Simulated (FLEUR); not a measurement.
**Fixed-spin-moment curve of LiMnSe2 with FLEUR**

Wanted: E(M) for LiMnSe2, with its minima.

Method: PBEsol; all-electron FLAPW, Dirac cores, scalar-relativistic bands, in FLEUR MaX-R8.1.

### Step 1. The starting structure

Symmetry: P3m1, No. 156, trigonal system. The conventional cell has a = 3.993 Å, b = 3.993 Å, c = 6.571 Å, α = 90.00°, β = 90.00°, γ = 120.00°. Li has 6 Se at 2.56 to 3.16 Å nearest. Mn has 4 Se at 2.31 to 2.51 Å nearest. Nearest to Se lie 1 Mn at 2.31 Å and 3 Li at 2.56 Å. Nearest to Se lie 3 Mn at 2.51 Å and 3 Li at 3.16 Å. Farther neighbours and most contacts between anions are not listed.

Coordinates:

```
Li Mn Se
1.0
     3.99342    0.00000    0.00000
    -1.99671    3.45840    0.00000
     0.00000    0.00000    6.57119
Li Mn Se
1 1 2
Cartesian
  0.0000 0.0000 5.4061
  0.0000 2.3056 2.2450
  0.0000 2.3056 6.5094
  1.9967 1.1528 3.2413
```

The cell comes from a database of computed structures and need not be the stable phase.

### Step 2. The free run

The free run tells which range of moments is worth scanning.

inpgen writes inp.xml from crystal.txt; cutoffs, mixing, functional, smearing and local orbitals are then set in the file. The k list default-1 (kpts.xml, not shown) is a Γ-centred 6×6×6 mesh; where the ranks do not divide the number of points, some are split in two of half the weight.

inp.xml

```
<?xml version="1.0" encoding="UTF-8" standalone="no"?>
<fleurInput fleurInputVersion="0.39">
   <comment>
      LiMnSe2
   </comment>
   <calculationSetup>
      <cutoffs Kmax="3.46" Gmax="10.4" GmaxXC="10.4" numbands="0"/>
      <scfLoop itmax="130" minDistance="0.00002" maxIterBroyd="15" imix="Anderson" alpha="0.05" precondParam="0.0" spinf="2.0" sdNocoIR="T"/>
      <coreElectrons ctail="T" frcor="F" kcrel="0" coretail_lmax="0"/>
      <xcFunctional name="PBEs" relativisticCorrections="F"/>
      <magnetism jspins="2"/>
      <soc l_soc="F" theta="0.0" phi="0.0" spav="F"/>
      <expertModes spex="0" secvar="F"/>
      <geometryOptimization l_f="F" forcealpha="1.0" forcemix="BFGS" epsdisp="0.00001" epsforce="0.00001"/>
      <ldaU l_linMix="F" mixParam="0.05" spinf="1.0"/>
   </calculationSetup>
   <cell>
      <bzIntegration valenceElectrons="48.0" mode="hist" fermiSmearingEnergy="0.00110248">
         <kPointListSelection listName="default-1"/>
         <xi:include xmlns:xi="http://www.w3.org/2001/XInclude" href="kpts.xml"> </xi:include>
      </bzIntegration>
      <xi:include xmlns:xi="http://www.w3.org/2001/XInclude" href="sym.xml"> </xi:include>
      <bulkLattice scale="1.0">
         <bravaisMatrix>
            <row-1>    7.5464740435648681     0.0000000000000000     0.0000000000000000</row-1>
            <row-2>   -3.7732370217824340     6.5354382307230070     0.0000000000000000</row-2>
            <row-3>    0.0000000000000000     0.0000000000000000    12.4177513024363968</row-3>
         </bravaisMatrix>
      </bulkLattice>
   </cell>
   <atomSpecies>
      <species name="Lithium (Li)" element="Li" atomicNumber="3">
         <mtSphere radius="2.58" gridPoints="853" logIncrement="0.012"/>
         <atomicCutoffs lmax="12" lnonsphr="8"/>
         <electronConfig flipSpins="F">
            <coreConfig>(1s1/2)</coreConfig>
            <valenceConfig>(2s1/2)</valenceConfig>
            <stateOccupation state="(2s1/2)" spinUp="0.500000" spinDown="0.500000"/>
         </electronConfig>
         <energyParameters s="2" p="2" d="3" f="4"/>
      </species>
      <species name="Manganese 4.501" element="Mn" atomicNumber="25">
         <mtSphere radius="2.13" gridPoints="705" logIncrement="0.017"/>
         <atomicCutoffs lmax="12" lnonsphr="8"/>
         <electronConfig flipSpins="F">
            <coreConfig>(1s1/2) (2s1/2) (2p1/2) (2p3/2)</coreConfig>
            <valenceConfig>(3s1/2) (3p1/2) (3p3/2) (4s1/2) (3d3/2) (3d5/2)</valenceConfig>
            <stateOccupation state="(3d3/2)" spinUp="1.7505" spinDown="0.2495"/>
            <stateOccupation state="(3d5/2)" spinUp="3.0" spinDown="0.0"/>
         </electronConfig>
         <energyParameters s="4" p="4" d="3" f="4"/>
         <lo type="SCLO" l="0" n="3" eDeriv="0"/>
         <lo type="SCLO" l="1" n="3" eDeriv="0"/>
      </species>
      <species name="Selenium (Se)" element="Se" atomicNumber="34">
         <mtSphere radius="2.13" gridPoints="705" logIncrement="0.018"/>
         <atomicCutoffs lmax="12" lnonsphr="8"/>
         <electronConfig flipSpins="F">
            <coreConfig>(1s1/2) (2s1/2) (2p1/2) (2p3/2) (3s1/2) (3p1/2) (3p3/2)</coreConfig>
            <valenceConfig>(4s1/2) (3d3/2) (3d5/2) (4p1/2) (4p3/2)</valenceConfig>
            <stateOccupation state="(4p1/2)" spinUp="0.666667" spinDown="0.666667"/>
            <stateOccupation state="(4p3/2)" spinUp="1.333333" spinDown="1.333333"/>
         </electronConfig>
         <energyParameters s="4" p="4" d="3" f="4"/>
      </species>
   </atomSpecies>
   <atomGroups>
      <atomGroup species="Lithium (Li)">
         <relPos label="                   1">.0000000000 .0000000000 -.1773000000</relPos>
         <force calculate="T" relaxXYZ="TTT"/>
      </atomGroup>
      <atomGroup species="Manganese 4.501">
         <relPos label="                   2">1.000/3.000 -1.000/3.000 .3416460000</relPos>
         <force calculate="T" relaxXYZ="TTT"/>
      </atomGroup>
      <atomGroup species="Selenium (Se)">
         <relPos label="                   3">1.000/3.000 -1.000/3.000 -.0094050000</relPos>
         <force calculate="T" relaxXYZ="TTT"/>
      </atomGroup>
      <atomGroup species="Selenium (Se)">
         <relPos label="                   4">-1.000/3.000 1.000/3.000 .4932590000</relPos>
         <force calculate="T" relaxXYZ="TTT"/>
      </atomGroup>
   </atomGroups>
   <output dos="F" band="F" slice="F">
      <bandDOS minEnergy="-.5*Htr" maxEnergy="0.5*Htr" sigma="0.015" storeEVData="T"/>
      <plotting iplot="0" polar="F">
         <plot TwoD="T" vec1="  1.0  0.0  0.0" vec2="  0.0  1.0  0.0" vec3="  0.0  0.0  1.0" zero="  0.0  0.0  0.0" file="plot"/>
      </plotting>
      <moessbauerParams electricFieldGradient="F" isomerShift="F" coreHyperfine="F" valenceHyperfine="F"/>
   </output>
</fleurInput>
```

crystal.txt

```
LiMnSe2
&input film=F cartesian=F /
3.99342208658  0.00000000000  0.00000000000
-1.99671104329  3.45840497501  0.00000000000
0.00000000000  0.00000000000  6.57119100000
1.8897261246
1.0 1.0 1.0

4
3 0.00000000000  0.00000000000  0.82270000000
25 0.33333333333  0.66666666667  0.34164600000 : 4.501
34 0.33333333333  0.66666666667  0.99059500000
34 0.66666666667  0.33333333333  0.49325900000

&kpt div1=6 div2=6 div3=6 gamma=T /
```

On the command line:

```sh
$ OMP_NUM_THREADS=1 inpgen -f crystal.txt > inpgen.log  # inp.xml is then edited as shown
$ OMP_NUM_THREADS=1 mpirun -n 4 fleur_MPI > fleur.log
```

What it wrote:

```text
Welcome to FLEUR        (www.flapw.de)
      MaX-Release 8.1          (www.max-centre.eu)

 ========== k-point set info ==========
 Selected k-point list: default-1
 k-point list type: mesh
 0 x 0 x 0
 Number of k points: 36

 ------------Calculation Setup---------------------------
 Number of MPI-tasks      :            4
 Number of PE/node        :            4
 Number of OMP-threads    :            1
 k-points in parallel     :            4
 pe's per k-point         :            1
 No of k-point loops      :            9
 Eigenvalue solver        :       lapack
 Number of basis functions:          462
 Approximate size of matrices (H+S) per k-point:         0.006 GB
 --------------------------------------------------------
Nuclear radius smaller than smallest radial mesh point for atom type 1 -- skipping its core isomer shift
 Iteration:     1   Distance:       6.43479704 me/bohr^3
Nuclear radius smaller than smallest radial mesh point for atom type 1 -- skipping its core isomer shift
 Iteration:     2   Distance:       5.39108298 me/bohr^3
Nuclear radius smaller than smallest radial mesh point for atom type 1 -- skipping its core isomer shift
 Iteration:     3   Distance:       4.30457773 me/bohr^3
Nuclear radius smaller than smallest radial mesh point for atom type 1 -- skipping its core isomer shift
 Iteration:     4   Distance:       3.98674839 me/bohr^3
Nuclear radius smaller than smallest radial mesh point for atom type 1 -- skipping its core isomer shift
 Iteration:     5   Distance:       3.43376659 me/bohr^3
Nuclear radius smaller than smallest radial mesh point for atom type 1 -- skipping its core isomer shift
 Iteration:     6   Distance:       2.49206413 me/bohr^3
Nuclear radius smaller than smallest radial mesh point for atom type 1 -- skipping its core isomer shift
 Iteration:     7   Distance:       0.90076810 me/bohr^3
Nuclear radius smaller than smallest radial mesh point for atom type 1 -- skipping its core isomer shift
 Iteration:     8   Distance:       1.22666438 me/bohr^3
Nuclear radius smaller than smallest radial mesh point for atom type 1 -- skipping its core isomer shift
 Iteration:     9   Distance:       0.32653677 me/bohr^3
Nuclear radius smaller than smallest radial mesh point for atom type 1 -- skipping its core isomer shift
 Iteration:    10   Distance:       0.38682078 me/bohr^3
Nuclear radius smaller than smallest radial mesh point for atom type 1 -- skipping its core isomer shift
 Iteration:    11   Distance:       0.17449523 me/bohr^3
Nuclear radius smaller than smallest radial mesh point for atom type 1 -- skipping its core isomer shift
 Iteration:    12   Distance:       0.16020992 me/bohr^3
Nuclear radius smaller than smallest radial mesh point for atom type 1 -- skipping its core isomer shift
 Iteration:    13   Distance:       0.06456844 me/bohr^3
Nuclear radius smaller than smallest radial mesh point for atom type 1 -- skipping its core isomer shift
 Iteration:    14   Distance:       0.05589520 me/bohr^3
Nuclear radius smaller than smallest radial mesh point for atom type 1 -- skipping its core isomer shift
 Iteration:    15   Distance:       0.01951230 me/bohr^3
Nuclear radius smaller than smallest radial mesh point for atom type 1 -- skipping its core isomer shift
 Iteration:    16   Distance:       0.01745009 me/bohr^3
Nuclear radius smaller than smallest radial mesh point for atom type 1 -- skipping its core isomer shift
 Iteration:    17   Distance:       0.01467314 me/bohr^3
Nuclear radius smaller than smallest radial mesh point for atom type 1 -- skipping its core isomer shift
 Iteration:    18   Distance:       0.01030544 me/bohr^3
Nuclear radius smaller than smallest radial mesh point for atom type 1 -- skipping its core isomer shift
 Iteration:    19   Distance:       0.00353524 me/bohr^3
Nuclear radius smaller than smallest radial mesh point for atom type 1 -- skipping its core isomer shift
 Iteration:    20   Distance:       0.00251837 me/bohr^3
Nuclear radius smaller than smallest radial mesh point for atom type 1 -- skipping its core isomer shift
 Iteration:    21   Distance:       0.00107701 me/bohr^3
Nuclear radius smaller than smallest radial mesh point for atom type 1 -- skipping its core isomer shift
 Iteration:    22   Distance:       0.00035649 me/bohr^3
Nuclear radius smaller than smallest radial mesh point for atom type 1 -- skipping its core isomer shift
 Iteration:    23   Distance:       0.00015171 me/bohr^3
Nuclear radius smaller than smallest radial mesh point for atom type 1 -- skipping its core isomer shift
 Iteration:    24   Distance:       0.00009399 me/bohr^3
Nuclear radius smaller than smallest radial mesh point for atom type 1 -- skipping its core isomer shift
 Iteration:    25   Distance:       0.00002106 me/bohr^3
Nuclear radius smaller than smallest radial mesh point for atom type 1 -- skipping its core isomer shift
 Iteration:    26   Distance:       0.00000520 me/bohr^3

 ********************************************************************
 Run finished successfully
 Stop message:
   all done
 ********************************************************************

--- out.xml (last complete iteration) ---
<iteration numberForCurrentRun="   26" overallNumber="   26">
         [... left out ...]
         <bandgap value="0.0609335093" units="eV"/>
         <sumValenceSingleParticleEnergies value="-48.4390066920" units="Htr"/>
         <FermiEnergy value="0.1217016584" units="Htr"/>
         <valenceDensity>
            <mtCharges spin="1">
               <mtCharge atomType="1" total="0.3092642" s="0.1003857" p="0.1562393" d="0.0392952" f="0.0098336"/>
               <mtCharge atomType="2" total="8.4170311" s="1.1217824" p="3.0863971" d="4.2026811" f="0.0050645"/>
               <mtCharge atomType="3" total="6.7956860" s="0.7071944" p="1.0918933" d="4.9933748" f="0.0023712"/>
               <mtCharge atomType="4" total="6.8166059" s="0.7111874" p="1.1061751" d="4.9952144" f="0.0033211"/>
            </mtCharges>
            <mtCharges spin="2">
               <mtCharge atomType="1" total="0.2938862" s="0.0869052" p="0.1512712" d="0.0417451" f="0.0103721"/>
               <mtCharge atomType="2" total="4.6891767" s="1.0854921" p="3.0503954" d="0.5465231" f="0.0055145"/>
               <mtCharge atomType="3" total="6.8974139" s="0.7064227" p="1.1984631" d="4.9912444" f="0.0009661"/>
               <mtCharge atomType="4" total="6.8649579" s="0.7025472" p="1.1702213" d="4.9913246" f="0.0006484"/>
            </mtCharges>
            <spinDependentCharge spin="1" total="26.0000000" interstitial="3.6614128" mtSpheres="22.3385872"/>
            <spinDependentCharge spin="2" total="22.0000000" interstitial="3.2545654" mtSpheres="18.7454346"/>
            <totalCharge value="48.0000000000"/>
         </valenceDensity>
         [... left out ...]
         <allElectronCharges>
            <spinDependentCharge spin="1" total="50.0000000" interstitial="3.6622873" mtSpheres="46.3377127"/>
            <spinDependentCharge spin="2" total="46.0000000" interstitial="3.2554377" mtSpheres="42.7445622"/>
            <totalCharge value="95.9999999636"/>
         </allElectronCharges>
         <magneticMomentsInMTSpheres units="muBohr">
            <globalMagMoment atomType="1" vec="0.00000   0.00000   0.01537"/>
            <localMagMoment atomType="1" vec="0.00000   0.00000   0.01537"/>
            <globalMagMoment atomType="2" vec="0.00000   0.00000   3.72785"/>
            <localMagMoment atomType="2" vec="0.00000   0.00000   3.72785"/>
            <globalMagMoment atomType="3" vec="0.00000   0.00000  -0.10173"/>
            <localMagMoment atomType="3" vec="0.00000   0.00000  -0.10173"/>
            <globalMagMoment atomType="4" vec="0.00000   0.00000  -0.04835"/>
            <localMagMoment atomType="4" vec="0.00000   0.00000  -0.04835"/>
         </magneticMomentsInMTSpheres>
         <moessbauerParams unitsHFF="kG" unitsIS="e/bohr^3" unitsEFG="Htr/bohr^2">
         </moessbauerParams>
         <totalEnergy value="    -6022.2095577249" units="Htr">
            <sumOfEigenvalues value="    -3494.9636529147">
               <coreElectrons value="-3446.5246462227"/>
               <valenceElectrons value="-48.4390066920"/>
            </sumOfEigenvalues>
            <densityCoulombPotentialIntegral value="-9350.9824180558"/>
            <densityEffectivePotentialIntegral value="-9646.9489711865"/>
            <chargeDenXCDenIntegral value="-225.6865991370"/>
            <FockExchangeEnergyValence value="0.0000000000"/>
            <FockExchangeEnergyCore value="0.0000000000"/>
            <atomTypeDependentContributions atomType="1">
               <electronNucleiInteractionDifferentMTs value="8.4820577154"/>
               <MadelungTerm value="-0.5582140087"/>
            </atomTypeDependentContributions>
            <atomTypeDependentContributions atomType="2">
               <electronNucleiInteractionDifferentMTs value="1376.0029494101"/>
               <MadelungTerm value="-11.2556069441"/>
            </atomTypeDependentContributions>
            <atomTypeDependentContributions atomType="3">
               <electronNucleiInteractionDifferentMTs value="2919.2980470675"/>
               <MadelungTerm value="-19.3444557253"/>
            </atomTypeDependentContributions>
            <atomTypeDependentContributions atomType="4">
               <electronNucleiInteractionDifferentMTs value="2919.1420120086"/>
               <MadelungTerm value="-18.9337249521"/>
            </atomTypeDependentContributions>
            <tkbTimesEntropy value="0.0002412986"/>
            <freeEnergy value="-6022.2097990235"/>
            <extrapolationTo0K value="-6022.2096783742"/>
         </totalEnergy>
         <densityConvergence units="me/bohr^3">
            <chargeDensity spin="1" distance="0.0000027341"/>
            <chargeDensity spin="2" distance="0.0000041916"/>
            <overallChargeDensity distance="0.0000052047"/>
            <spinDensity distance="0.0000047960"/>
         </densityConvergence>
      </iteration>
```

The job ended after 62 s (4 MPI ranks of Intel Xeon 6975P-C (Granite Rapids), shared host; peak memory 0.53 GiB).

Spin moment in the muffin-tin sphere by atom:

```tsv
atom	spin moment in the muffin-tin sphere (μB)
Li1	0.02
Mn2	3.73
Se3	-0.10
Se4	-0.05
```

This step gave:

```yaml
free_energy: -163872.6769 eV
program_s_band_gap_on_this_mesh_in_a_metal_only_a_level_spacing: 0.06093 eV
magnetization: 4 μB
final_state: ferromagnetic, with opposed induced moments
```

After 26 cycles the largest moment stands at 3.73 μB.

[end of part 1 of 3]

[Logs and program files are shortened in this print: banners, set-up blocks, solver, clock and traceback lines can be left out without a mark of their own.]

[Logs are printed without paths, hosts, clocks, repeated set-up lines and the standing remarks that a program may print on its own settings, such as how far it seeks lower states.]

[Hosts, paths, dates, database ids (printed as entryN), source tags and the programs' standing remarks are cut or masked in the printed files.]

[Where a cell is said to come from a database of computed structures, the database is the Materials Project.]
